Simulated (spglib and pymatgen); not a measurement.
Space group Pnma (No. 62); a = 18.534 Å, b = 4.489 Å, c = 7.220 Å, α = 90.00°, β = 90.00°, γ = 90.00°

```csv
atom,site,symmetry,x,y,z
Nd,4c,.m.,0.3583,0.2500,0.4983
Sn,4c,.m.,0.1957,0.2500,0.2773
Sn,4c,.m.,0.4334,0.2500,0.0236
Sn,4c,.m.,0.1815,0.2500,0.6966
Sn,4c,.m.,0.0317,0.2500,0.1314
Rh,4c,.m.,0.2125,0.7500,0.4833
Rh,4c,.m.,0.0342,0.2500,0.7477
```

Problem. List all atoms of the conventional cell.

Solution. 28 atoms, in fractional coordinates:

```json
[
 {"atom": "Nd", "x": "0.1417", "y": "0.7500", "z": "0.9983"},
 {"atom": "Nd", "x": "0.3583", "y": "0.2500", "z": "0.4983"},
 {"atom": "Nd", "x": "0.6417", "y": "0.7500", "z": "0.5017"},
 {"atom": "Nd", "x": "0.8583", "y": "0.2500", "z": "0.0017"},
 {"atom": "Sn", "x": "0.1957", "y": "0.2500", "z": "0.2773"},
 {"atom": "Sn", "x": "0.3043", "y": "0.7500", "z": "0.7773"},
 {"atom": "Sn", "x": "0.6957", "y": "0.2500", "z": "0.2227"},
 {"atom": "Sn", "x": "0.8043", "y": "0.7500", "z": "0.7227"},
 {"atom": "Sn", "x": "0.0666", "y": "0.7500", "z": "0.5236"},
 {"atom": "Sn", "x": "0.4334", "y": "0.2500", "z": "0.0236"},
 {"atom": "Sn", "x": "0.5666", "y": "0.7500", "z": "0.9764"},
 {"atom": "Sn", "x": "0.9334", "y": "0.2500", "z": "0.4764"},
 {"atom": "Sn", "x": "0.1815", "y": "0.2500", "z": "0.6966"},
 {"atom": "Sn", "x": "0.3185", "y": "0.7500", "z": "0.1966"},
 {"atom": "Sn", "x": "0.6815", "y": "0.2500", "z": "0.8034"},
 {"atom": "Sn", "x": "0.8185", "y": "0.7500", "z": "0.3034"},
 {"atom": "Sn", "x": "0.0317", "y": "0.2500", "z": "0.1314"},
 {"atom": "Sn", "x": "0.4683", "y": "0.7500", "z": "0.6314"},
 {"atom": "Sn", "x": "0.5317", "y": "0.2500", "z": "0.3686"},
 {"atom": "Sn", "x": "0.9683", "y": "0.7500", "z": "0.8686"},
 {"atom": "Rh", "x": "0.2125", "y": "0.7500", "z": "0.4833"},
 {"atom": "Rh", "x": "0.2875", "y": "0.2500", "z": "0.9833"},
 {"atom": "Rh", "x": "0.7125", "y": "0.7500", "z": "0.0167"},
 {"atom": "Rh", "x": "0.7875", "y": "0.2500", "z": "0.5167"},
 {"atom": "Rh", "x": "0.0342", "y": "0.2500", "z": "0.7477"},
 {"atom": "Rh", "x": "0.4658", "y": "0.7500", "z": "0.2477"},
 {"atom": "Rh", "x": "0.5342", "y": "0.2500", "z": "0.7523"},
 {"atom": "Rh", "x": "0.9658", "y": "0.7500", "z": "0.2523"}
]
```

Coordinates from mp-669722 of the Materials Project (computed, not measured). Worked out with spglib and pymatgen to 0.01 Å.
